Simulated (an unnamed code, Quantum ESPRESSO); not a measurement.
# HfTe (Fm-3m): zone-centre phonons, part 2 of 2

Which modes does HfTe (Fm-3m) have at the zone centre?

Quantum ESPRESSO 7.5; DFT LDA, scalar-relativistic, plane waves, GBRV ultrasoft pseudopotentials.

So far. Step 2 (A probe with smearing): No gap opens on this mesh, so smearing is kept; the start stands at 86 GPa. Step 4 (Ground state): The cell stands at -0.084 GPa, close enough for phonons. The relaxed cell has a = 5.706 Å (conventional setting).

The structure was built from a prototype and need not be the compound's stable phase.

**5. Linear response at Γ**

At q = 0 one unit cell holds all displacements; symmetry groups them into irreducible representations that are solved one by one. With smeared occupations no response to a homogeneous field can be asked.

Input file ph.in:

```
phonons
 &inputph
    prefix='x',
    outdir='./tmp',
    fildyn='g.dyn',
    tr2_ph=1.0d-18,
    alpha_mix(1)=0.4,
    nmix_ph=8,
 /
0.000000000 0.000000000 0.000000000
```

On the command line:

```bash
> OMP_NUM_THREADS=1 mpirun -n 4 ph.x -nk 4 -in ph.in > ph.out
```

The program printed:

```text
[banners, grids, parts of the stress and lines that vanish by symmetry left out]
[banner, memory and clock lines left out]
Program PHONON v.7.5

     ./tmp/x.save/

     IMPORTANT: XC functional enforced from input :
     Exchange-correlation= PZ
                           (   1   1   0   0   0   0   0)
     Any further DFT definition will be discarded
     Please, verify this is what you really want

     G-vector sticks info

     Check: negative core charge=   -0.000004

     negative rho (up, down):  1.112E-01 0.000E+00
     Reading collected, re-writing distributed wavefunctions in ./tmp/

     Number and degeneracy of irreps per q-point
       N         xq(1)         xq(2)         xq(3)   N irreps
       1   0.000000000   0.000000000   0.000000000       2
        3   3

     Calculation of q =    0.0000000   0.0000000   0.0000000

Possibly too few bands at point    1   0.00000   0.00000   0.00000

Possibly too few bands at point    2  -0.05893   0.05893  -0.05893

Possibly too few bands at point    8  -0.00000   0.11785  -0.00000

     phonons

     bravais-lattice index     =            0
     lattice parameter (alat)  =       7.6248  a.u.
     unit-cell volume          =     313.4463 (a.u.)^3
     number of atoms/cell      =            2
     number of atomic types    =            2
     kinetic-energy cut-off    =      40.0000  Ry
     charge density cut-off    =     240.0000  Ry
     convergence threshold     =      1.0E-18
     beta                      =       0.4000
     number of iterations used =            8
     Exchange-correlation= PZ
                           (   1   1   0   0   0   0   0)

     celldm(1)=    7.62476  celldm(2)=    0.00000  celldm(3)=    0.00000
     celldm(4)=    0.00000  celldm(5)=    0.00000  celldm(6)=    0.00000

     crystal axes: (cart. coord. in units of alat)
               a(1) = ( -0.7071  0.0000  0.7071 )
               a(2) = (  0.0000  0.7071  0.7071 )
               a(3) = ( -0.7071  0.7071  0.0000 )

     reciprocal axes: (cart. coord. in units 2 pi/alat)
               b(1) = ( -0.7071 -0.7071  0.7071 )
               b(2) = (  0.7071  0.7071  0.7071 )
               b(3) = ( -0.7071  0.7071 -0.7071 )

     Atoms inside the unit cell:

     Cartesian axes

     site n.  atom      mass           positions (alat units)
        1  Hf    178.4900   tau(    1) = (    0.00000    0.00000    0.00000  )
        2  Te    127.6000   tau(    2) = (   -0.70711    0.70711    0.70711  )

     Computing dynamical matrix for
                    q = (   0.0000000   0.0000000   0.0000000 )

     49 Sym.Ops. (with q -> -q+G )

     G cutoff =  353.4302  (  19603 G-vectors)     FFT grid: ( 40, 40, 40)
     G cutoff =  235.6201  (  10777 G-vectors)  smooth grid: ( 32, 32, 32)

     number of k points=    72  Marzari-Vanderbilt smearing, width (Ry)=  0.0200
                       cart. coord. in units 2pi/alat
        k(    1) = (   0.0000000   0.0000000   0.0000000), wk =   0.0011574
        k(    2) = (  -0.0589256   0.0589256  -0.0589256), wk =   0.0092593
        k(    3) = (  -0.1178511   0.1178511  -0.1178511), wk =   0.0092593
        [... further k-points left out ...]

     PseudoPot. # 1 for Hf read from file:
     ./pseudo/Hf.upf
     Pseudo is Ultrasoft + core correction, Zval = 12.0
     Using radial grid of  921 points,  8 beta functions with:
                l(1) =   0
                l(2) =   0
                l(3) =   0
                l(4) =   1
                l(5) =   1
                l(6) =   2
                l(7) =   2
                l(8) =   3
     Q(r) pseudized with  6 coefficients,  rinner =    1.200   1.200   1.200
                                                       1.200   1.200   1.200
                                                       1.200

     PseudoPot. # 2 for Te read from file:
     ./pseudo/Te.upf
     Pseudo is Ultrasoft + core correction, Zval =  6.0
     Using radial grid of  891 points,  5 beta functions with:
                l(1) =   0
                l(2) =   0
                l(3) =   1
                l(4) =   1
                l(5) =   2
     Q(r) pseudized with  6 coefficients,  rinner =    1.800   1.800   1.800
                                                       1.800   1.800

     Mode symmetry, O_h (m-3m)  point group:

     Atomic displacements:
     There are    2 irreducible representations

     Representation     1      3 modes -  To be done

     Representation     2      3 modes -  To be done

     Alpha used in Ewald sum =   2.4000

     negative rho (up, down):  1.112E-01 0.000E+00

     Representation #   1 modes #   1   2   3

     Self-consistent Calculation
      thresh= 1.000E-02 alpha_mix =  0.400 |ddv_scf|^2 =  4.259E-08
      thresh= 2.064E-05 alpha_mix =  0.400 |ddv_scf|^2 =  5.296E-09
      thresh= 7.277E-06 alpha_mix =  0.400 |ddv_scf|^2 =  7.293E-10
      thresh= 2.700E-06 alpha_mix =  0.400 |ddv_scf|^2 =  1.387E-12
      thresh= 1.178E-07 alpha_mix =  0.400 |ddv_scf|^2 =  1.130E-13
      thresh= 3.362E-08 alpha_mix =  0.400 |ddv_scf|^2 =  1.073E-14
      thresh= 1.036E-08 alpha_mix =  0.400 |ddv_scf|^2 =  2.649E-16
      thresh= 1.628E-09 alpha_mix =  0.400 |ddv_scf|^2 =  1.223E-18
      thresh= 1.106E-10 alpha_mix =  0.400 |ddv_scf|^2 =  3.085E-19

     End of self-consistent calculation

     Convergence has been achieved

     Representation #   2 modes #   4   5   6

     Self-consistent Calculation
      thresh= 1.000E-02 alpha_mix =  0.400 |ddv_scf|^2 =  1.221E-06
      thresh= 1.105E-04 alpha_mix =  0.400 |ddv_scf|^2 =  7.542E-08
      thresh= 2.746E-05 alpha_mix =  0.400 |ddv_scf|^2 =  4.924E-09
      thresh= 7.017E-06 alpha_mix =  0.400 |ddv_scf|^2 =  1.216E-10
      thresh= 1.103E-06 alpha_mix =  0.400 |ddv_scf|^2 =  1.229E-12
      thresh= 1.108E-07 alpha_mix =  0.400 |ddv_scf|^2 =  1.585E-13
      thresh= 3.981E-08 alpha_mix =  0.400 |ddv_scf|^2 =  2.433E-15
      thresh= 4.933E-09 alpha_mix =  0.400 |ddv_scf|^2 =  3.598E-18
      thresh= 1.897E-10 alpha_mix =  0.400 |ddv_scf|^2 =  8.385E-19

     End of self-consistent calculation

     Convergence has been achieved

     Number of q in the star =    1
     List of q in the star:
          1   0.000000000   0.000000000   0.000000000

     Diagonalizing the dynamical matrix

     q = (    0.000000000   0.000000000   0.000000000 )

 **************************************************************************
     freq (    1) =      -0.080123 [THz] =      -2.672615 [cm-1]
     freq (    2) =      -0.080123 [THz] =      -2.672615 [cm-1]
     freq (    3) =      -0.080123 [THz] =      -2.672615 [cm-1]
     freq (    4) =       4.203973 [THz] =     140.229436 [cm-1]
     freq (    5) =       4.203973 [THz] =     140.229436 [cm-1]
     freq (    6) =       4.203973 [THz] =     140.229436 [cm-1]
 **************************************************************************

     Mode symmetry, O_h (m-3m)  point group:

     freq (   1-   3) =         -2.7  [cm-1]   --> T_1u G_15  G_4- I
     freq (   4-   6) =        140.2  [cm-1]   --> T_1u G_15  G_4- I
```

Read from the output:

* largest acoustic frequency at the zone centre before the sum rule: -2.67 cm⁻¹
* highest optical zone-centre mode (no LO-TO term): 140.2 cm⁻¹
* lowest optical zone-centre mode: 140.2 cm⁻¹

The acoustic modes at Γ come out as far as 2.7 cm⁻¹ from zero, where they should vanish, a small numerical error.

**6. Modes with the sum rule**

A rigid shift of the crystal must cost nothing, but grids and finite bases break this; the acoustic sum rule is imposed before the matrix is diagonalised again.

Input file dynmat.in:

```
 &input
    fildyn='g.dyn',
    asr='simple',
    fileig='dynmat.eig',
 /
```

On the command line:

```bash
> dynmat.x -in dynmat.in > dynmat.out
```

The program printed:

```text
[banner, memory and clock lines left out]
Program DYNMAT v.7.5

     Reading Dynamical Matrix from file g.dyn
     ...Force constants read
     ...epsilon and Z* not read (not found on file)
     A direction for q was not specified:TO-LO splitting will be absent

     Polarizability (A^3 units)
     multiply by 1.000000 for Clausius-Mossotti correction
         0.000000    0.000000    0.000000
         0.000000    0.000000    0.000000
         0.000000    0.000000    0.000000

     IR activities are in (D/A)^2/amu units

# mode   [cm-1]    [THz]      IR
    1      0.00    0.0000    0.0000
    2      0.00    0.0000    0.0000
    3      0.00    0.0000    0.0000
    4    140.26    4.2050    0.0000
    5    140.26    4.2050    0.0000
    6    140.26    4.2050    0.0000
```

Read from the output:

* highest optical zone-centre mode (no LO-TO term): 140.3 cm⁻¹
* lowest optical zone-centre mode: 140.3 cm⁻¹

Unit eigenvectors of the mass-weighted matrix after the sum rule; no LO-TO term. The modes at Γ (shares of kinetic energy by element, %):

| mode | frequency (cm⁻¹) | symmetry | Hf % | Te % |
| --- | --- | --- | --- | --- |
| 1 | 0.0 | acoustic | 58 | 42 |
| 2 | 0.0 | acoustic | 58 | 42 |
| 3 | 0.0 | acoustic | 58 | 42 |
| 4 | 140.3 | T1u | 42 | 58 |
| 5 | 140.3 | T1u | 42 | 58 |
| 6 | 140.3 | T1u | 42 | 58 |

Displacements in mode 5 (140.3 cm⁻¹), the largest set to 1:
```
Hf1  0.00  0.00 -0.71
Te2  0.00  0.00  1.00
```

The rule moves no optical mode by more than 0.1 cm⁻¹.

**7. Sum rules set otherwise (asr no)**

Without the rule the raw error of the acoustic modes shows.

Input file dynmat.in:

```
 &input
    fildyn='g.dyn',
    asr='no',
    fileig='dynmat.eig',
 /
```

On the command line:

```bash
> dynmat.x -in dynmat.in > dynmat.out
```

The program printed:

```text
[banner, memory and clock lines left out]
Program DYNMAT v.7.5

     Reading Dynamical Matrix from file g.dyn
     ...Force constants read
     ...epsilon and Z* not read (not found on file)
     A direction for q was not specified:TO-LO splitting will be absent

     Polarizability (A^3 units)
     multiply by 1.000000 for Clausius-Mossotti correction
         0.000000    0.000000    0.000000
         0.000000    0.000000    0.000000
         0.000000    0.000000    0.000000

     IR activities are in (D/A)^2/amu units

# mode   [cm-1]    [THz]      IR
    1     -2.67   -0.0801    0.0000
    2     -2.67   -0.0801    0.0000
    3     -2.67   -0.0801    0.0000
    4    140.23    4.2040    0.0000
    5    140.23    4.2040    0.0000
    6    140.23    4.2040    0.0000
```

This step gave:

```yaml
highest_optical_zone_centre_mode_no_lo_to_term: 140.2 cm⁻¹
lowest_optical_zone_centre_mode: 140.2 cm⁻¹
```

Zone-centre frequencies as printed; negative means imaginary. Modes:

| mode | frequency (cm⁻¹) |
| --- | --- |
| 1 | -2.67 |
| 2 | -2.67 |
| 3 | -2.67 |
| 4 | 140.2 |
| 5 | 140.2 |
| 6 | 140.2 |

Against the first rule no mode moves by more than 2.7 cm⁻¹.

**8. Sum rules set otherwise: a sum rule for molecules or wires on a crystal**

This rule also removes rotations, which suits wires and not a crystal; it is tried to see the harm.

Input file dynmat.in:

```
 &input
    fildyn='g.dyn',
    asr='one-dim',
    fileig='dynmat.eig',
 /
```

On the command line:

```bash
> dynmat.x -in dynmat.in > dynmat.out
```

The program printed:

```text
[banner, memory and clock lines left out]
Program DYNMAT v.7.5

     Reading Dynamical Matrix from file g.dyn
     ...Force constants read
     ...epsilon and Z* not read (not found on file)
asr rotation axis in 1D system=    3
     Acoustic Sum Rule: || Z*(ASR) - Z*(orig)|| =    0.000000E+00
     Acoustic Sum Rule: ||dyn(ASR) - dyn(orig)||=    2.215123E-01
     A direction for q was not specified:TO-LO splitting will be absent

     Polarizability (A^3 units)
     multiply by 1.000000 for Clausius-Mossotti correction
         0.000000    0.000000    0.000000
         0.000000    0.000000    0.000000
         0.000000    0.000000    0.000000

     IR activities are in (D/A)^2/amu units

# mode   [cm-1]    [THz]      IR
    1     -0.00   -0.0000    0.0000
    2     -0.00   -0.0000    0.0000
    3      0.00    0.0000    0.0000
    4      0.00    0.0000    0.0000
    5    140.24    4.2042    0.0000
    6    140.24    4.2042    0.0000
```

The program raised no error, yet the settings are not those of a careful run.

The fault: a sum rule for molecules or wires on a crystal; 1 optical mode is projected out to zero frequency, as if it were a rotation.

For a crystal the rule has to be 'simple' or 'crystal'.

Zone-centre frequencies as printed; negative means imaginary. Modes:

| mode | frequency (cm⁻¹) |
| --- | --- |
| 1 | 0 |
| 2 | 0 |
| 3 | 0 |
| 4 | 0 |
| 5 | 140.2 |
| 6 | 140.2 |

**9. Cross-check with the unnamed code**

The same cell goes through another code, with its own cutoff. The potentials differ. Its k mesh is centred on Γ.

This step: DFT LDA, scalar-relativistic, plane waves, PseudoDojo norm-conserving pseudopotentials (unnamed code).

Input file input.yaml:

```yaml
crystal:
  lattice:
    - [-2.853068442, 0.0, 2.853068442]
    - [0.0, 2.853068442, 2.853068442]
    - [-2.853068442, 2.853068442, 0.0]
  atoms:
    - { symbol: Hf, position: [0.0, 0.0, 0.0] }
    - { symbol: Te, position: [0.5, 0.5, 0.5] }
kpoints:
  mp_grid: { grid: [12, 12, 12] }
hamiltonian:
  xc: lda
  pseudopotentials: { kind: nc, accuracy: standard }
scf:
  occupations: { method: cold, width: 0.27211 }
output:
  eigenvalues: true
phonons:
  method: dfpt
```

On the command line:

```bash
> dft run input.yaml --threads 4 --pin off --max-ram 8192MiB --backend cpu --events-out ev --progress --plain --runs-dir out
```

The program printed:

```text
Engine: dft, aarch64-unknown-linux-gnu
Pseudopotentials: kind: nc
Pseudopotential: Hf, nc, valence charge 12, recommended cutoff 789.130201 eV (normal), Hf.nc.paw (PseudoDojo's, or run here from an input of PseudoDojo's; its table is named by hamiltonian.pseudopotentials.accuracy)
Pseudopotential: Te, nc, valence charge 16, recommended cutoff 1120 eV (normal), Te.nc.paw (PseudoDojo's, or run here from an input of PseudoDojo's; its table is named by hamiltonian.pseudopotentials.accuracy)
Functional definition: SPW92
  exchange = slater_x
  correlation = pw_c
Crystal: 2 atoms, lattice volume = 46.448 Å³
Basis set: ecut = 1120 eV, 3839 PW (Γ), exchange–correlation on 90×90×90 points (8 copies of the dense FFT grid, shifted against one another)
Bands: 18, of which v1, the nominal top of the filled ones, is band 14 counted from 1 (13 counted from 0)
Symmetry: 48 space group operations
k-points: 163 of 1728 (irreducible under 8 space group operations, time reversal used)
Non-local potential: Hf, projectors of the file, l = 0: 2, l = 1: 2, l = 2: 2, l = 3: 2
Non-local potential: Te, projectors of the file, l = 0: 3, l = 1: 2, l = 2: 2, l = 3: 2
Initial density: superposition of atomic densities (chi_scale 0.1, normalization cell, long waves kept (reshape's long-wave potential 0.00 eV rms))
Initial wavefunctions: pseudopotential atomic-orbital guess
Functional: x = slater, c = lda
SCF iter   1: F=—  HF=-4382.277255 eV  |F-HF|=—  |Δ(HF+E_count)|=         —  Δρ=4.17e-2  dr2=1.39e0  ethr=3.10e-3  ⟨swp⟩=6.8  Hψ=36799  notcnv=0
automatic band count: the SCF goes on with 22 bands, as 18 were too few: the levels above may hold too much charge
preconditioner: auto → Kerker (q_TF=auto, 2.508 Å⁻¹)  [metal: Δε(μ)=0.100 eV  Ē_g=9.815 eV  σ=0.272 eV  W_gap=0.23  n_scr=14 (ndim 8)  ℏωp=17.2 eV  f_vac=0.000  D(μ)=1.76/eV (n_scr^D=14)]
SCF iter   2: F=—  HF=-4381.891118 eV  |F-HF|=—  |Δ(HF+E_count)|=   3.86e-1  S|Δr|=    0.00e0  Δρ=2.10e-2  dr2=3.38e-1  ethr=3.10e-3  ⟨swp⟩=2.0  Hψ=5501  notcnv=0  defer=118
SCF iter   3: F=—  HF=-4381.762279 eV  |F-HF|=—  |Δ(HF+E_count)|=   1.29e-1  S|Δr|=    0.00e0  Δρ=3.09e-3  dr2=1.73e-3  ethr=1.21e-3  ⟨swp⟩=2.9  Hψ=6664  notcnv=0  defer=118
SCF iter   4: F=—  HF=-4381.761929 eV  |F-HF|=—  |Δ(HF+E_count)|=   3.50e-4  S|Δr|=    0.00e0  Δρ=3.06e-4  dr2=5.98e-5  ethr=6.19e-6  ⟨swp⟩=2.2  Hψ=6492  notcnv=0  defer=206
SCF iter   5: F=—  HF=-4381.761910 eV  |F-HF|=—  |Δ(HF+E_count)|=   1.94e-5  S|Δr|=    0.00e0  Δρ=1.20e-4  dr2=6.05e-6  ethr=2.14e-7  ⟨swp⟩=2.5  Hψ=5254  notcnv=0  defer=206
SCF iter   6: F=—  HF=-4381.761903 eV  |F-HF|=—  |Δ(HF+E_count)|=   6.57e-6  S|Δr|=    0.00e0  Δρ=2.33e-5  dr2=1.40e-7  ethr=2.16e-8  ⟨swp⟩=2.4  Hψ=5871  notcnv=0  defer=206
SCF iter   7: F=—  HF=-4381.762001 eV  |F-HF|=—  |Δ(HF+E_count)|=   9.76e-5  S|Δr|=    0.00e0  Δρ=3.35e-6  dr2=6.74e-9  ethr=5.00e-10  ⟨swp⟩=2.6  Hψ=6099  notcnv=0  defer=208
SCF iter   8: F=—  HF=-4381.762001 eV  |F-HF|=—  |Δ(HF+E_count)|=   2.23e-9  S|Δr|=    0.00e0  Δρ=8.65e-7  dr2=3.72e-10  ethr=2.41e-11  ⟨swp⟩=2.7  Hψ=5259  notcnv=0  defer=208
SCF iter   9: F=-4381.762001 eV  HF=-4381.762001 eV  |F-HF|=4.55e-12  |Δ(HF+E_count)|=  5.37e-11  S|Δr|=    0.00e0  Δρ=1.49e-7  dr2=9.83e-12  ethr=1.00e-12  ⟨swp⟩=14.8  Hψ=26056  notcnv=0
SCF 1 converged in 9 iterations: F = -4381.762001 eV  dr2 = 9.83e-12
DFPT response loops at Γ: preconditioner auto → Kerker (q_TF=auto, 2.508 Å⁻¹) (partly filled bands, converged f_vac=0.000); β = 1.00, the filter's whole step (`scf.mixing.beta` (0.50) is not read by the response loops under this deck's `scf.mixing.preconditioner`; to damp them name `kerker` or `kerker_dos`, under which they read `scf.mixing.beta`, and type it under 1.00, their step now; both keys bind the ground state too); Broyden in place of MSR1
SCF converged after 9 iterations
Stability not checked: this state was not tested for a lower state beside it, because cold or Methfessel-Paxton smearing, or corrected tetrahedra, fill the levels in a way that the test cannot read (fill_not_monotonic; see scf.lower_state_search)
Free energy (F): -4381.762001 eV
Harris-Foulkes:  -4381.762001 eV  (|F-HF|=4.55e-12)
Internal energy: -4381.760141 eV  (E = F + TS)
E sigma→0 (E₀):  -4381.761381 eV
Entropy (-TS):   -0.001860 eV (-0.930 meV/atom)
Fermi energy:    15.354190 eV
--- Per-component energies (eV) ---
  E_band       = -329.387829
  E_kinetic    = 1945.513652
  E_local      = -2547.859171  (includes V_loc(G=0)·N_el)
  E_nonlocal   = -717.636557
  E_hartree    = 825.989326
  E_xc         = -1045.757583
  E_vxc        = -661.384474  (∫ρ·V_xc dr)
  E_ewald      = -2842.009808
  E_smearing   = -0.001860  (= −TS)
  E_closure    = 0.000000  (closes the sum)
  Σ components = -4381.762001   (vs F -4381.762001, Δ=0.00e0)
--- Band table (eV; the first three rows and the last of 163) ---
  k-point 0: bands = [... 10 lower, 13.2719, 13.2719, 13.2719, 14.2144, 14.2144, 14.2144, 14.8537, 14.8537, ... 4 higher]
  k-point 1: bands = [... 10 lower, 12.4139, 12.7480, 12.7480, 14.3715, 14.3715, 14.5411, 15.4520, 15.4520, ... 4 higher]
  k-point 2: bands = [... 10 lower, 11.0620, 11.9809, 11.9809, 14.6644, 14.6644, 14.7725, 16.6029, 16.6029, ... 4 higher]
  k-point 162: bands = [... 10 lower, 9.2154, 11.6152, 11.6152, 12.4349, 15.1901, 15.8632, 17.2762, 17.2762, ... 4 higher]
--- Phonons (Γ-DFPT): 2 representative perturbations + reference, on 163 of 1728 k-points (Σ response iterations 6) ---
  k mesh reduced under 8 symmetry operations, with k and −k counted as one. Each operation leaves every solved perturbation unchanged. A smaller set is not used because it would not reduce the number of displacements times k-points to solve
  ASR residual: 9.234e-5 → 0.000e0 eV/Å²; symmetrization residual: 1.867e-6 eV/Å²
  ASR residual per site (eV/Å²): 5.98e-5 9.23e-5
  Γ frequencies (cm⁻¹): 0.00 0.00 0.00 137.86 137.86 137.86
  non-analytic LO–TO correction: not included (Born effective charges unavailable; polar crystals: no LO–TO splitting at Γ)
```

It took 35 s on 4 threads; peak memory 2.1 GiB.

Numbers from this step:

* sum-rule residual before enforcement: 9.23e-5 eV/Å²
* highest optical zone-centre mode (no LO-TO term): 137.9 cm⁻¹
* lowest optical zone-centre mode: 137.9 cm⁻¹

**10. Side by side: QE GBRV and the unnamed code, PseudoDojo**

Numbers from this step:

```yaml
root_mean_square_difference: 2.4 cm⁻¹
largest_difference: 2.4 cm⁻¹
```

Frequencies side by side, by row:

| q (reciprocal lattice) | mode | QE GBRV (cm⁻¹) | unnamed code, PseudoDojo (cm⁻¹) |
| --- | --- | --- | --- |
| 0 0 0 | 1 | 0 | 0 |
| 0 0 0 | 2 | 0 | 0 |
| 0 0 0 | 3 | 0 | 0 |
| 0 0 0 | 4 | 140.3 | 137.9 |
| 0 0 0 | 5 | 140.3 | 137.9 |
| 0 0 0 | 6 | 140.3 | 137.9 |

At the zone centre the largest difference (acoustic modes at Γ apart) is 2 % of the highest mode.

**11. Outcome**

```
space group after relaxation                                           : Fm-3m
volume per atom                                                        : 23.2 Å³
highest optical zone-centre mode (no LO-TO term)                       : 140.3 cm⁻¹
imaginary optical modes at the zone centre (no q mesh in this session) : none
largest difference from the unnamed code, PseudoDojo                             : 2.4 cm⁻¹
```

At the LDA level the optical modes of HfTe (Fm-3m) at the zone centre lie at 140 cm⁻¹. The relaxation gained more than 0.3 eV an atom, so the start was far from this structure and its bonding may have changed. QE GBRV and the unnamed code, PseudoDojo differ by 2.4 cm⁻¹ in the root mean square and by 2.4 cm⁻¹ at most, 1.7 % of the highest mode compared (acoustic modes at Γ left out); the two use different potentials, and the cell was not relaxed for the second set. These are harmonic frequencies at zero temperature: anharmonic shifts and linewidths and thermal expansion are left out. Spin-orbit coupling is left out, which can matter for the heavy elements here. In a metal the frequencies hang on the k mesh and the smearing, most of all near Kohn anomalies. The LDA runs differ in the fit of the correlation energy, Perdew-Zunger in some and Perdew-Wang in others. The structure is a hypothetical one, built on a prototype.

[Host names and launcher messages were left out of these logs when they were recorded.]

[Logs are printed without paths, hosts, clocks, repeated set-up lines and the standing remarks that a program may print on its own settings, such as how far it seeks lower states.]

[Hosts, paths, dates, database ids (printed as entryN), source tags and the programs' standing remarks are cut or masked in the printed files.]
